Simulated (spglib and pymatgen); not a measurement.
A powder of PrIO is tetragonal.

Simulated powder pattern, Cu Kα1, λ = 1.54056 Å (kinematic, ideal powder, no thermal factors, no anomalous dispersion; the 18 strongest lines at most, above 1 %, up to 2θ = 90°):

```csv
2θ (°),I/Imax (%)
9.38,19
28.77,100
30.67,44
35.94,12
36.24,7.0
38.19,5.6
43.93,21
44.27,7.0
49.75,15
53.37,35
58.01,6.1
58.28,8.7
59.59,6.2
63.87,6.6
71.53,7.3
72.52,7.6
85.04,6.1
87.88,8.8
```

Problem. Index the lines and give the lattice centring and cell parameters.

Solution. Centring P, a = 4.1185 Å, b = 4.1185 Å, c = 9.4192 Å, α = 90.00°, β = 90.00°, γ = 90.00°. Lines: 9.38° (001), 28.77° (102), 30.67° (110), 35.94° (103), 36.24° (112), 38.19° (004), 43.93° (200), 44.27° (104), 49.75° (114), 53.37° (212), 58.01° (213), 58.28° (115), 59.59° (204), 63.87° (220), 71.53° (302), 72.52° (310), 85.04° (314), 87.88° (322). The structure behind the pattern has space group P4/nmm, origin choice 1 (No. 129); the lines alone need not fix it.

Structure: Materials Project mp-29254, relaxed with DFT. Analysis: spglib and pymatgen, 0.01 Å.
